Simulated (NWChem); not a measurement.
|  | SMILES | formula | geometry optimised at |
|---|---|---|---|
| A | [CH3][Al]([Cl])[I] | CH3AlClI | PBE0/def2-SVP |
| B | C=C(Cl)I | C2H2ClI | PBE0/def2-SVP |
| C | [NH2][GeH]([NH2])[NH2] | GeN3H7 | PBE-D3(BJ)/def2-SVP |
| D | [F][Cd]1[NH]C=[NH]->1 | CH3CdFN2 | PBE-D3(BJ)/def2-SVP |

Question: Rank by dipole moment, lowest first, as NWChem gives it at HCTH/407/def2-SVP; def2 core potentials past Kr. Flexible species stand in one conformer each, which need not be the lowest.

Answer: B (0.97 D), C (1.30 D), A (1.86 D), D (4.45 D)
